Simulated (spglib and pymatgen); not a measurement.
Sr$_{2}$SmBiO$_{6}$ in P2₁/c

Space group P2₁/c (No. 14); a = 5.9801 Å, b = 6.1693 Å, c = 10.4457 Å, α = γ = 90.00°, β = 124.90°

| atom | site | symmetry | x | y | z |
|---|---|---|---|---|---|
| Sr | 4e | 1 | 0.2395 | 0.4519 | 0.2527 |
| Sm | 2d | -1 | 0.5000 | 0.0000 | 0.5000 |
| Bi | 2a | -1 | 0.0000 | 0.0000 | 0.0000 |
| O | 4e | 1 | 0.3389 | 0.0419 | 0.2394 |
| O | 4e | 1 | 0.1352 | 0.2152 | 0.4430 |
| O | 4e | 1 | 0.7592 | 0.1944 | 0.0484 |

List all atoms of the conventional cell.

20 atoms, in fractional coordinates:

```tsv
atom	x	y	z
Sr	0.2395	0.0481	0.7527
Sr	0.2395	0.4519	0.2527
Sr	0.7605	0.5481	0.7473
Sr	0.7605	0.9519	0.2473
Sm	0.5000	0.0000	0.5000
Sm	0.5000	0.5000	0.0000
Bi	0.0000	0.0000	0.0000
Bi	0.0000	0.5000	0.5000
O	0.3389	0.0419	0.2394
O	0.3389	0.4581	0.7394
O	0.6611	0.5419	0.2606
O	0.6611	0.9581	0.7606
O	0.1352	0.2152	0.4430
O	0.1352	0.2848	0.9430
O	0.8648	0.7152	0.0570
O	0.8648	0.7848	0.5570
O	0.2408	0.6944	0.4516
O	0.2408	0.8056	0.9516
O	0.7592	0.1944	0.0484
O	0.7592	0.3056	0.5484
```

Structure: Materials Project mp-1208755, relaxed with DFT. Worked out with spglib and pymatgen to 0.01 Å.
